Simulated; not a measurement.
# How fast states decay through InBiS3

Wanted: the complex bands of InBiS3 across its gap.

Calculated with an electronic-structure code; PBE DFT, plane waves, PAW files, in the first sound run; inputs show where later runs differ.

### 1. Set-up

Symmetry: P2_1/m, No. 11, monoclinic system. The conventional cell has a = 6.594 Å, b = 3.904 Å, c = 9.907 Å, α = 90.00°, β = 91.40°, γ = 90.00°. Nearest to In lie 6 S at 2.62 to 2.72 Å. Bi has 6 S at 2.69 to 3.00 Å nearest. Nearest to S lie 3 Bi at 2.69 to 2.74 Å. S has 3 In at 2.62 to 2.72 Å and 2 Bi at 3.00 Å nearest. S has 3 In at 2.62 Å and 1 Bi at 2.95 Å nearest. Farther neighbours and most contacts between anions are not listed.

### 2. Band edges

The energy window and the wavevectors of the next steps follow from the band edges, so these are searched first, off the mesh as well.

Input file input.yaml:

```yaml
crystal:
  lattice:
    - [6.593652709, 0.0, 0.0]
    - [0.0, 3.90412981, 0.0]
    - [-0.2415228173, 0.0, 9.9045221514]
  atoms:
    - { symbol: In, position: [0.24460114, 0.75, 0.9957738] }
    - { symbol: In, position: [0.75539886, 0.25, 0.0042262] }
    - { symbol: Bi, position: [0.60210137, 0.75, 0.34815013] }
    - { symbol: Bi, position: [0.39789863, 0.25, 0.65184987] }
    - { symbol: S, position: [0.74918082, 0.25, 0.50974274] }
    - { symbol: S, position: [0.25081918, 0.75, 0.49025726] }
    - { symbol: S, position: [0.57403932, 0.75, 0.85258874] }
    - { symbol: S, position: [0.42596068, 0.25, 0.14741126] }
    - { symbol: S, position: [0.92025998, 0.75, 0.14417113] }
    - { symbol: S, position: [0.07974002, 0.25, 0.85582887] }
kpoints:
  mp_grid: { grid: [4, 6, 3] }
  band_path: { path: [VBM, CBM], npoints: 30 }
scf:
  occupations: { method: fixed }
hamiltonian:
  xc: pbe
output:
  eigenvalues: true
```

On the command line:

```console
$ dft run input.yaml --threads 2 --pin off --max-ram 4096MiB --backend cpu --events-out ev --progress --plain --runs-dir out
```

Numbers of over 12 decimals in the logs are rounded to 6 here.

The program printed:

```text
Engine: dft, aarch64-unknown-linux-gnu
Pseudopotentials: kind: paw
Pseudopotential: In, paw, valence charge 13, recommended cutoff 420 eV (normal), In.paw
Pseudopotential: Bi, paw, valence charge 15, recommended cutoff 420 eV (normal), Bi.paw
Pseudopotential: S, paw, valence charge 6, recommended cutoff 420 eV (normal), S.paw
Functional definition: PBE
  parameter kappa = 0.804
  parameter beta = 0.066725
  exchange = pbe_x(kappa = kappa, mu = beta*pi^2/3)
  correlation = pbe_c(beta = beta)
Crystal: 10 atoms, lattice volume = 254.967 Å³
Basis set: ecut = 420 eV, 4989 PW (Γ)
Bands: 56, of which v1, the nominal top of the filled ones, is band 46 counted from 1 (45 counted from 0)
Symmetry: 4 space group operations
Space group: P21/m (ITA 11), of the structure as read, at distance tolerance 6.3e-5 Å
k-points: 28 of 72
Non-local potential: In, projectors of the file, l = 0: 2, l = 1: 2, l = 2: 2, l = 3: 2
Non-local potential: Bi, projectors of the file, l = 0: 2, l = 1: 2, l = 2: 2, l = 3: 2
Non-local potential: S, projectors of the file, l = 0: 2, l = 1: 2, l = 2: 2
PAW form: soft (Blöchl's): semilocal exchange-correlation on the pseudo side does not see the compensation charge
PAW one-centre angular grid: In, 590 points (default); XC on 64 Gauss nodes
PAW one-centre angular grid: Bi, 590 points (default); XC on 64 Gauss nodes
PAW one-centre angular grid: S, 110 points (default); XC on 64 Gauss nodes
Initial density: superposition of atomic densities (neutral atoms: chi_scale 0, normalization atom), corrected by the library's trained network
Initial wavefunctions: pseudopotential atomic-orbital guess
Functional: x = pbe(κ = 0.804, μ = 0.219515), c = pbe(β = 0.066725)
SCF iter   1: F=—  HF=-41405.657958 eV  |F-HF|=—  |Δ(HF+E_count)|=         —  Δρ=1.72e-3  dr2=2.18e-2  ethr=1.77e-3  ⟨swp⟩=5.0  Hψ=5510  notcnv=0  defer=217
preconditioner: auto → Resta (q_TF=auto, 2.302 Å⁻¹)  ε∞=3.4  [insulator: Δε(μ)=1.367 eV  Ē_g=14.500 eV  n_scr=58 (ndim 8)  ℏωp=22.3 eV  f_vac=0.061  ε∞_Penn≈3.4]
SCF iter   2: F=—  HF=-41405.651548 eV  |F-HF|=—  |Δ(HF+E_count)|=   6.41e-3  Δρ=8.79e-4  dr2=1.93e-3  ethr=2.37e-5  ⟨swp⟩=2.6  Hψ=3170  notcnv=0  defer=224
SCF iter   3: F=—  HF=-41405.651590 eV  |F-HF|=—  |Δ(HF+E_count)|=   4.25e-5  Δρ=3.89e-4  dr2=4.42e-4  ethr=2.10e-6  ⟨swp⟩=2.8  Hψ=2744  notcnv=0  defer=224
SCF iter   4: F=—  HF=-41405.651695 eV  |F-HF|=—  |Δ(HF+E_count)|=   1.04e-4  Δρ=1.13e-4  dr2=4.45e-5  ethr=4.81e-7  ⟨swp⟩=2.0  Hψ=1966  notcnv=0  defer=212
SCF iter   5: F=—  HF=-41405.651839 eV  |F-HF|=—  |Δ(HF+E_count)|=   1.44e-4  Δρ=3.07e-5  dr2=3.32e-6  ethr=4.83e-8  ⟨swp⟩=2.0  Hψ=2112  notcnv=0  defer=133
SCF iter   6: F=—  HF=-41405.651841 eV  |F-HF|=—  |Δ(HF+E_count)|=   2.03e-6  Δρ=9.86e-6  dr2=2.86e-7  ethr=3.61e-9  ⟨swp⟩=2.0  Hψ=2104  notcnv=0  defer=133
SCF iter   7: F=-41405.651841 eV  HF=-41405.651841 eV  |F-HF|=1.69e-8  |Δ(HF+E_count)|=   4.22e-7  Δρ=3.14e-6  dr2=3.92e-8  ethr=1.09e-10  ⟨swp⟩=13.3  Hψ=6847  notcnv=0
SCF 1 converged in 7 iterations: F = -41405.651841 eV  dr2 = 3.92e-8
  greatest PAW one-centre occupation: 0.990 electrons in one spin orbital (limit 2), on the Bi atom at site 3 (counted from 0), in its partial waves of l = 2
NSCF: frozen V_eff on 80 k-points
NSCF: frozen V_eff on 80 k-points
[...]
SCF converged after 7 iterations
Free energy (F): -41405.651841 eV
Harris-Foulkes:  -41405.651841 eV  (|F-HF|=1.69e-8)
Internal energy: -41405.651841 eV  (E = F + TS)
E sigma→0 (E₀):  -41405.651841 eV
Fermi energy:    6.470542 eV
--- Per-component energies (eV) ---
  E_band       = -398.862328
  E_kinetic    = 1727.669245
  E_local      = -7537.728206  (includes V_loc(G=0)·N_el)
  E_nonlocal   = 2034.838043
  E_hartree    = 2801.868540
  E_xc         = -1314.650854
  E_vxc        = -1009.952121  (∫ρ·V_xc dr)
  E_paw        = -33243.226743  (= ΣΔE_a)
  E_vpaw       = -1217.424654  (= ΣTr[D̂ρ^β])
  E_aug_tail   = -0.000794  (compensation charges beyond the density's cutoff)
  E_ewald      = -5874.421072
  E_smearing   = -0.000000  (= −TS)
  E_closure    = -0.000000  (closes the sum)
  Σ components = -41405.651841   (vs F -41405.651841, Δ=0.00e0)
--- Band table (eV; the first three rows and the last of 28) ---
  k-point 0: bands = [... 42 lower, 5.7651, 5.8278, 5.9708, 5.9780, 7.9580, 8.6200, 8.9085, 9.5862, ... 6 higher]
  k-point 1: bands = [... 42 lower, 5.8183, 5.8336, 6.0050, 6.1528, 7.8127, 8.1611, 8.3726, 9.4867, ... 6 higher]
  k-point 2: bands = [... 42 lower, 5.6807, 5.7493, 6.1601, 6.1825, 8.3519, 8.6625, 9.1183, 9.7046, ... 6 higher]
  k-point 27: bands = [... 42 lower, 5.6606, 5.6606, 5.8839, 5.8839, 8.2340, 8.2340, 8.9249, 8.9249, ... 6 higher]
```

It took 3.8 min on 2 threads of Arm Neoverse N1, shared host; peak memory 0.81 GiB.

In the SCF lines HF is the Harris–Foulkes energy and dr2 the Hartree energy of the density residual, in eV; the loop may stop once dr2 is under the threshold and the program's other checks hold. Hψ counts applications of the Hamiltonian.

Numbers from this step:

```
free energy         : -41405.6518 eV
Fermi energy        : 6.471 eV
gap on the k-mesh   : 1.342 eV
gap on path         : 1.324 eV, by band count; negative where bands overlap
direct gap on path  : 1.617 eV
edge places on path : 0, 0.7938 1/A along the path
```

The electronic bands at the labelled points (eV, zero at the Fermi level (highest filled level under fixed occupations); v1 is the highest filled band, c1 the lowest empty one):

| point | v4 | v3 | v2 | v1 | c1 | c2 | c3 | c4 |
| --- | --- | --- | --- | --- | --- | --- | --- | --- |
| VBM | -1.19 | -0.98 | -0.53 | 0.01 | 2.28 | 2.33 | 2.77 | 3.48 |
| halfway | -0.72 | -0.64 | -0.45 | -0.31 | 1.92 | 2.16 | 2.65 | 3.05 |
| CBM | -0.65 | -0.64 | -0.47 | -0.28 | 1.34 | 1.66 | 1.89 | 3.01 |

The searched edges give 1.32 eV, against 1.34 eV on the mesh.

### 3. Decaying states in the gap, plane (100), k-mesh 6×3×4

This step: PBE DFT, plane waves, PAW files; complex bands by layer matching along the plane's normal.

The same crystal is laid in a cell whose first two vectors span the (100) plane (indices of the standard conventional cell, whose axes can be ordered otherwise than in the bulk input). At fixed energy and wavevector in the plane the solver finds all kz, real and complex. A few wavevectors are listed, (0, 0) and (0, 0.3516) in units of the plane's reciprocal vectors; the slowest state needn't be among them.

Input file input.yaml:

```yaml
crystal:
  lattice:
    - [3.90412981, 0.0, 0.0]
    - [0.0, 9.9074664935, 0.0]
    - [0.0, -0.1607391334, 6.5916931799]
  atoms:
    - { symbol: In, position: [0.75, 0.9957738, 0.24460114] }
    - { symbol: In, position: [0.25, 0.0042262, 0.75539886] }
    - { symbol: Bi, position: [0.75, 0.34815013, 0.60210137] }
    - { symbol: Bi, position: [0.25, 0.65184987, 0.39789863] }
    - { symbol: S, position: [0.25, 0.50974274, 0.74918082] }
    - { symbol: S, position: [0.75, 0.49025726, 0.25081918] }
    - { symbol: S, position: [0.75, 0.85258874, 0.57403932] }
    - { symbol: S, position: [0.25, 0.14741126, 0.42596068] }
    - { symbol: S, position: [0.75, 0.14417113, 0.92025998] }
    - { symbol: S, position: [0.25, 0.85582887, 0.07974002] }
kpoints:
  mp_grid: { grid: [6, 3, 4] }
scf:
  occupations: { method: fixed }
hamiltonian:
  xc: pbe
output:
  eigenvalues: true
  transmission:
    leads: [[0, 0]]
    kpoints: [[0.0, 0.0], [0.0, 0.3516]]
    e_range: [-1.0, 2.32]
    de: 0.07
```

The program printed:

```text
[...]
Crystal: 10 atoms, lattice volume = 254.967 Å³
Basis set: ecut = 420 eV, 4989 PW (Γ)
Bands: 56, of which v1, the nominal top of the filled ones, is band 46 counted from 1 (45 counted from 0)
Symmetry: 4 space group operations
[...]
k-points: 28 of 72
[...]
SCF iter   1: F=—  HF=-41405.658877 eV  |F-HF|=—  |Δ(HF+E_count)|=         —  Δρ=1.73e-3  dr2=2.18e-2  ethr=1.77e-3  ⟨swp⟩=5.0  Hψ=5453  notcnv=0  defer=214
[...]
SCF iter   7: F=-41405.651841 eV  HF=-41405.651841 eV  |F-HF|=2.04e-8  |Δ(HF+E_count)|=   4.52e-7  Δρ=3.07e-6  dr2=3.81e-8  ethr=1.09e-10  ⟨swp⟩=13.1  Hψ=6591  notcnv=0
SCF 1 converged in 7 iterations: F = -41405.651841 eV  dr2 = 3.81e-8
[...]
transmission: 11 of 22 steps passed
transmission: 22 of 22 steps passed
SCF converged after 7 iterations
Free energy (F): -41405.651841 eV
[...]
Internal energy: -41405.651841 eV  (E = F + TS)
E sigma→0 (E₀):  -41405.651841 eV
Fermi energy:    6.470540 eV
[...]
--- Band table (eV; the first three rows and the last of 28) ---
  k-point 0: bands = [... 42 lower, 5.7651, 5.8278, 5.9708, 5.9780, 7.9580, 8.6200, 8.9085, 9.5862, ... 6 higher]
  k-point 1: bands = [... 42 lower, 5.6597, 5.8143, 5.9516, 5.9760, 8.1781, 8.6005, 9.0336, 9.7278, ... 6 higher]
  k-point 2: bands = [... 42 lower, 5.6347, 6.0035, 6.0790, 6.0796, 8.2742, 8.8317, 8.8761, 9.4529, ... 6 higher]
  k-point 27: bands = [... 42 lower, 5.6438, 5.6438, 5.9134, 5.9134, 8.6170, 8.6170, 9.1991, 9.1991, ... 6 higher]
--- Transmission ---
  basis      : 341 plane waves across, 11 finite elements along
  points     : 2, as listed
  energies   : 48 from -1.000000 to 2.290000 eV about the Fermi level, 0.070000 eV apart; the leads are filled to 0.671077 eV, and channels, transmission and decay are at 0.680000 eV
  crystal 0  : S6In2Bi2, at the sites [0, 0], period 6.5917 Å: whole cells are its period
    offset         : up to 0.0000 Å between an atom of the period and one for which it stands
    channels       : 0.000000e0 a spin
    conductance    : none, the energies end too early or step too widely for 300 K: set another output.transmission.e_range or a lower de, or, where they end at an eighth of basis.ecutwfc, a higher one
    slowest decay  : 0.2011 /Å at (0.0000, 0.3516)
```

The job ended after 7.3 min (2 threads; peak memory 1.4 GiB; 7.6 min of CPU time).

This step gave:

```
level to which the leads are filled                       : 0.6711 eV from the Fermi level
decay constant at the filling level, zone centre          : 0.2238 Å⁻¹
decay constant at the filling level, slowest listed point : 0.2011 Å⁻¹
```

K parallel (0, 0); values up to 1.5 1/Å, a degenerate pair printed once or twice; energies at which all values exceed this have no row. Table of Im kz of the slowest decaying states by energy, zero at the highest filled level on the SCF mesh:

| energy (eV) | decay 1 (Å⁻¹) | decay 2 (Å⁻¹) | decay 3 (Å⁻¹) | decay 4 (Å⁻¹) |
| --- | --- | --- | --- | --- |
| -1.00 | 0.190 | 0.268 | 0.388 | 0.520 |
| -0.86 | 0.0541 | 0.0662 | 0.115 | 0.273 |
| -0.65 | 0.0199 | 0.112 | 0.170 | 0.369 |
| -0.51 | 0.197 | 0.299 | 0.444 | 0.651 |
| -0.37 | 0.0503 | 0.0757 | 0.111 | 0.250 |
| -0.16 | 0.149 | 0.159 | 0.225 | 0.292 |
| -0.02 | 0.179 | 0.181 | 0.270 | 0.310 |
| 0.12 | 0.194 | 0.203 | 0.303 | 0.325 |
| 0.33 | 0.210 | 0.227 | 0.340 | 0.343 |
| 0.47 | 0.217 | 0.238 | 0.352 | 0.360 |
| 0.68 | 0.224 | 0.248 | 0.365 | 0.385 |
| 0.82 | 0.225 | 0.251 | 0.373 | 0.400 |
| 0.96 | 0.224 | 0.250 | 0.383 | 0.413 |
| 1.17 | 0.213 | 0.240 | 0.382 | 0.429 |
| 1.31 | 0.192 | 0.226 | 0.361 | 0.437 |
| 1.45 | 0.0920 | 0.193 | 0.205 | 0.316 |
| 1.66 | 0.148 | 0.175 | 0.289 | 0.390 |
| 1.80 | 0.0266 | 0.155 | 0.279 | 0.397 |
| 1.94 | 0.0529 | 0.127 | 0.270 | 0.408 |
| 2.15 | 0.257 | 0.423 | 0.443 | 0.487 |
| 2.29 | 0.0349 | 0.247 | 0.409 | 0.476 |

K parallel (0, 0.3516); values up to 1.5 1/Å, a degenerate pair printed once or twice; energies at which all values exceed this have no row. The Im kz of the slowest decaying states by energy, zero at the highest filled level on the SCF mesh:

| energy (eV) | decay 1 (Å⁻¹) | decay 2 (Å⁻¹) | decay 3 (Å⁻¹) | decay 4 (Å⁻¹) |
| --- | --- | --- | --- | --- |
| -1.00 | 0.0420 | 0.266 | 0.307 | 0.519 |
| -0.79 | 0.0551 | 0.117 | 0.243 | 0.395 |
| -0.51 | 0.0678 | 0.114 | 0.296 | 0.311 |
| -0.30 | 0.121 | 0.148 | 0.308 | 0.345 |
| -0.09 | 0.110 | 0.163 | 0.177 | 0.193 |
| -0.02 | 0.152 | 0.171 | 0.185 | 0.244 |
| 0.19 | 0.190 | 0.200 | 0.219 | 0.266 |
| 0.40 | 0.200 | 0.207 | 0.255 | 0.279 |
| 0.68 | 0.201 | 0.205 | 0.280 | 0.286 |
| 0.89 | 0.189 | 0.192 | 0.283 | 0.288 |
| 1.10 | 0.150 | 0.181 | 0.270 | 0.287 |
| 1.38 | 0.147 | 0.214 | 0.283 | 0.394 |
| 1.59 | 0.0764 | 0.0873 | 0.278 | 0.345 |
| 1.80 | 0.0325 | 0.272 | 0.290 | 0.472 |
| 2.08 | 0.230 | 0.258 | 0.314 | 0.461 |
| 2.29 | 0.244 | 0.260 | 0.329 | 0.450 |

K parallel (0, 0.3516). Table of Re kz of states that move upwards by energy, zero at the highest filled level on the SCF mesh:

| energy (eV) | channel 1 (Å⁻¹) | channel 2 (Å⁻¹) | channel 3 (Å⁻¹) | channel 4 (Å⁻¹) |
| --- | --- | --- | --- | --- |
| -1.00 | -0.367 | -0.216 | -0.150 | -0.120 |
| -0.86 | -0.293 | -0.149 | -0.0514 | - |
| -0.65 | -0.134 | 0.0132 | 0.112 | - |
| -0.51 | -0.0781 | 0.214 | 0.259 | - |
| -0.37 | 0.400 | - | - | - |
| -0.16 | -0.313 | - | - | - |
| -0.02 | - | - | - | - |
| 0.12 | - | - | - | - |
| 0.33 | - | - | - | - |
| 0.47 | - | - | - | - |
| 0.68 | - | - | - | - |
| 0.82 | - | - | - | - |
| 0.96 | - | - | - | - |
| 1.17 | - | - | - | - |
| 1.31 | - | - | - | - |
| 1.45 | 0.147 | - | - | - |
| 1.66 | 0.0201 | 0.259 | - | - |
| 1.80 | 0.249 | 0.332 | - | - |
| 1.94 | 0.0513 | 0.378 | - | - |
| 2.15 | 0.127 | 0.461 | - | - |
| 2.29 | -0.415 | 0.162 | - | - |

At the listed wavevectors the last open channel is at -0.16 eV and the next at +1.38 eV on the grid. At +0.68 eV, the grid energy nearest the filling level (the middle of the gap on the SCF mesh), the slowest state at the listed wavevectors decays with κ = 0.201 Å⁻¹, its amplitude falling by e over 5.0 Å. Through 1 nm of this crystal that state's transmission falls by exp(−2 × 0.201 Å⁻¹ × 10 Å) = 0.018.

### 4. Decay over the two-dimensional zone

The listed points could miss the slowest state, so one energy near mid-gap is solved on a mesh of 12×4.

Changes to input.yaml since step 3:

```diff
@@ -24,6 +24,2 @@
   eigenvalues: true
-  transmission:
-    leads: [[0, 0]]
-    kpoints: [[0.0, 0.0], [0.0, 0.3516]]
-    e_range: [-1.0, 2.32]
-    de: 0.07
+  transmission: { leads: [[0, 0]], kmesh: [12, 4], e_range: [0.66, 0.67], de: 0.05 }
```

The program printed:

```text
[...]
Crystal: 10 atoms, lattice volume = 254.967 Å³
Basis set: ecut = 420 eV, 4989 PW (Γ)
Bands: 56, of which v1, the nominal top of the filled ones, is band 46 counted from 1 (45 counted from 0)
Symmetry: 4 space group operations
[...]
k-points: 28 of 72
[...]
SCF iter   1: F=—  HF=-41405.658877 eV  |F-HF|=—  |Δ(HF+E_count)|=         —  Δρ=1.73e-3  dr2=2.18e-2  ethr=1.77e-3  ⟨swp⟩=5.0  Hψ=5453  notcnv=0  defer=214
[...]
SCF iter   7: F=-41405.651841 eV  HF=-41405.651841 eV  |F-HF|=2.04e-8  |Δ(HF+E_count)|=   4.52e-7  Δρ=3.07e-6  dr2=3.81e-8  ethr=1.09e-10  ⟨swp⟩=13.1  Hψ=6591  notcnv=0
SCF 1 converged in 7 iterations: F = -41405.651841 eV  dr2 = 3.81e-8
[...]
transmission: 44 of 231 steps passed
transmission: 66 of 231 steps passed
[...]
transmission: 231 of 231 steps passed
SCF converged after 7 iterations
Free energy (F): -41405.651841 eV
[...]
Internal energy: -41405.651841 eV  (E = F + TS)
E sigma→0 (E₀):  -41405.651841 eV
Fermi energy:    6.470540 eV
[...]
--- Band table (eV; the first three rows and the last of 28) ---
  k-point 0: bands = [... 42 lower, 5.7651, 5.8278, 5.9708, 5.9780, 7.9580, 8.6200, 8.9085, 9.5862, ... 6 higher]
  k-point 1: bands = [... 42 lower, 5.6597, 5.8143, 5.9516, 5.9760, 8.1781, 8.6005, 9.0336, 9.7278, ... 6 higher]
  k-point 2: bands = [... 42 lower, 5.6347, 6.0035, 6.0790, 6.0796, 8.2742, 8.8317, 8.8761, 9.4529, ... 6 higher]
  k-point 27: bands = [... 42 lower, 5.6438, 5.6438, 5.9134, 5.9134, 8.6170, 8.6170, 9.1991, 9.1991, ... 6 higher]
--- Transmission ---
  basis      : 341 plane waves across, 11 finite elements along
  points     : 21, standing for a mesh of 12 x 4
  energies   : 1 from 0.660000 to 0.660000 eV about the Fermi level; the leads are filled to 0.671077 eV, and channels, transmission and decay are at 0.660000 eV
  crystal 0  : S6In2Bi2, at the sites [0, 0], period 6.5917 Å: whole cells are its period
[...]
channels       : 0.000000e0 a spin
    conductance    : none, crystal 0 has no channel at the energies, or these end too early or step too widely for 300 K: set another output.transmission.e_range or a lower de, or, where they end at an eighth of basis.ecutwfc, a higher one
    slowest decay  : 0.1959 /Å at (0.0000, 0.5000)
```

Wall time 5.2 min (2 threads); peak memory 1.5 GiB.

Numbers from this step:

| Quantity | Value |
| --- | --- |
| least decay constant on the mesh | 0.1959 Å⁻¹ |

Slowest decay constant (1/Å; 0 where a channel is open) over k1 and k2. At 0.6600 eV from the Fermi level.

Ten even steps from '_' (0.196) to '@' (0.296):
```
++##%%##++++..++++##%%##
##%%@@@@**==::==**@@@@%%
++##%%##++++..++++##%%##
--========%%__%%========
```
Columns: k1 (b1) from -0.5 to 0.417; rows upwards: k2 (b2) from -0.5 to 0.25.

The least value on the mesh is 0.196 Å⁻¹ at +0.66 eV. At that energy the listed points give about 0.201 Å⁻¹ by interpolation, so the mesh holds no clearly slower state.

(Part 1 of 4 ends here.)

[Logs are printed without paths, hosts, clocks, repeated set-up lines and the standing remarks that a program may print on its own settings, such as how far it seeks lower states.]

[Hosts, paths, dates, database ids (printed as entryN), source tags and the programs' standing remarks are cut or masked in the printed files.]
